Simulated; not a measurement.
DFT, PBE, plane waves, the program's default PAW files: Rb2MnF4, atoms displaced (from the phase in space group 139, mp-1206523) (F4MnRb2), 7 atoms, spin-polarised from a ferromagnetic start (5 μB on Mn). Basis and mesh were picked for this test and aren't claimed converged.

| Property | Result |
|---|---|
| cell | 7.52, 7.52, 7.52 Å; 147.4, 147.4, 46.8° |
| distance to the nearest atom | 2.04 to 2.77 Å |
| task | single point |
| k mesh | 4×4×6 |
| hamiltonian.xc | pbe |
| kind of files | paw |
| scf.occupations.method | fermi_dirac |
| scf.occupations.width | 0.05 eV |
| output.forces | true |
| magnetization.spin_polarized | true |
| binding of workers (--pin) | off |
| k-point pools (--kpoint-pools) | 1 |
| memory maximum (--max-ram) | 8GiB |
| accuracy | medium (default) |
| basis.precision | auto (default) |
| basis.xc_grid | 2 (default) |
| scf.eigensolver.kind | auto (default) |
| scf.mixing.algorithm | auto (default) |
| scf.mixing.preconditioner | auto (default) |
| scf.convergence.dr2_threshold | 1e-07 (default) |
| scf.lower_state_search | light (default) |
| k-points after symmetry (for each spin) | 52 |
| bands at the start | 40 |
| electrons | 61 |
| plane waves at Γ | 2371 |
| cutoff (eV) | 420 |
| FFT grid | 30×30×54 |
| symmetry operations | 1 |

One run each. The counts of a restarted run leave out the earlier run.

All on 4 threads. Base settings, kept where nothing else is said: earlier_run = none (default) (scf.initial_density.chi_scale, scf.initial_density.normalization, checkpoint.read, checkpoint.density_extrapolation, kpoints.initial_grid not set). The settings tried:
- checkpoint.read = first.ck, earlier_run = first_atom_moved_ang=0 orbitals_saved=true scf.convergence.dr2_threshold=0.001
- checkpoint.read = first.ck, earlier_run = first_atom_moved_ang=0.1 orbitals_saved=false, checkpoint.density_extrapolation = follow_atoms
- the base settings
- checkpoint.read = first.ck, earlier_run = first_atom_moved_ang=0.1 orbitals_saved=false
- checkpoint.read = first.ck, earlier_run = first_atom_moved_ang=0 orbitals_saved=false scf.convergence.dr2_threshold=0.001
- checkpoint.read = first.ck, earlier_run = first_atom_moved_ang=0.03 orbitals_saved=false
- scf.initial_density.chi_scale = 0, scf.initial_density.normalization = cell
- kpoints.initial_grid = auto
- checkpoint.read = first.ck, earlier_run = first_atom_moved_ang=0 orbitals_saved=false kpoints.mp_grid.grid=2×2×3
- checkpoint.read = first.ck, earlier_run = first_atom_moved_ang=0.03 orbitals_saved=true, checkpoint.density_extrapolation = none
- scf.initial_density.chi_scale = 0.1
- checkpoint.read = first.ck, earlier_run = first_atom_moved_ang=0.1 orbitals_saved=false, checkpoint.density_extrapolation = none
- checkpoint.read = first.ck, earlier_run = first_atom_moved_ang=0 orbitals_saved=false hamiltonian.xc=lda
- checkpoint.read = first.ck, earlier_run = first_atom_moved_ang=0.3 orbitals_saved=false

**Question.** Which settings need the fewest SCF iterations (all cycles of the run, searches included), which the most, and do any fail to converge?

**Answer.** Fewest SCF iterations (all cycles of the run, searches included), with those close behind: checkpoint.read = first.ck, earlier_run = first_atom_moved_ang=0 orbitals_saved=false kpoints.mp_grid.grid=2×2×3 (4); checkpoint.read = first.ck, earlier_run = first_atom_moved_ang=0 orbitals_saved=false scf.convergence.dr2_threshold=0.001 (5); checkpoint.read = first.ck, earlier_run = first_atom_moved_ang=0 orbitals_saved=true scf.convergence.dr2_threshold=0.001 (5); checkpoint.read = first.ck, earlier_run = first_atom_moved_ang=0.03 orbitals_saved=false (6). Most among those that reach the base run's result: kpoints.initial_grid = auto (16). All converged.

```tsv
setting	SCF iterations (all cycles of the run, searches included)	applications of H to a band	end
checkpoint.read = first.ck, earlier_run = first_atom_moved_ang=0 orbitals_saved=false kpoints.mp_grid.grid=2×2×3	4	56823	converged
checkpoint.read = first.ck, earlier_run = first_atom_moved_ang=0 orbitals_saved=false scf.convergence.dr2_threshold=0.001	5	63738	converged
checkpoint.read = first.ck, earlier_run = first_atom_moved_ang=0 orbitals_saved=true scf.convergence.dr2_threshold=0.001	5	49223	converged
checkpoint.read = first.ck, earlier_run = first_atom_moved_ang=0.03 orbitals_saved=false	6	64980	converged
checkpoint.read = first.ck, earlier_run = first_atom_moved_ang=0.1 orbitals_saved=false	8	73524	converged
checkpoint.read = first.ck, earlier_run = first_atom_moved_ang=0.1 orbitals_saved=false, checkpoint.density_extrapolation = follow_atoms	8	73438	converged
checkpoint.read = first.ck, earlier_run = first_atom_moved_ang=0 orbitals_saved=false hamiltonian.xc=lda	8	76322	converged
checkpoint.read = first.ck, earlier_run = first_atom_moved_ang=0.3 orbitals_saved=false	9	86775	converged
checkpoint.read = first.ck, earlier_run = first_atom_moved_ang=0.03 orbitals_saved=true, checkpoint.density_extrapolation = none	9	73265	converged
scf.initial_density.chi_scale = 0, scf.initial_density.normalization = cell	11	98202	converged
checkpoint.read = first.ck, earlier_run = first_atom_moved_ang=0.1 orbitals_saved=false, checkpoint.density_extrapolation = none	11	115713	converged
the base settings	12	112921	converged
scf.initial_density.chi_scale = 0.1	12	112921	converged
kpoints.initial_grid = auto	16	75887	converged
```

Keys are those of the program.
